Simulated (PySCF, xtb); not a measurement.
BeF, SMILES [Be+][F], charge +1.

GFN2-xTB (xtb) at its own geometry gives an orbital gap of 4.43 eV.

The structure is a stationary point at PBE0-D3(BJ)/def2-TZVPD. The multiplicity is an assumed one; other spin states were not compared.

Task: What does ωB97X/def2-TZVPD (PySCF) give? (The exact figures need the calculation; the answer reports its results.)

Result: gap 13.32 eV (levels -21.83 and -8.51 eV).
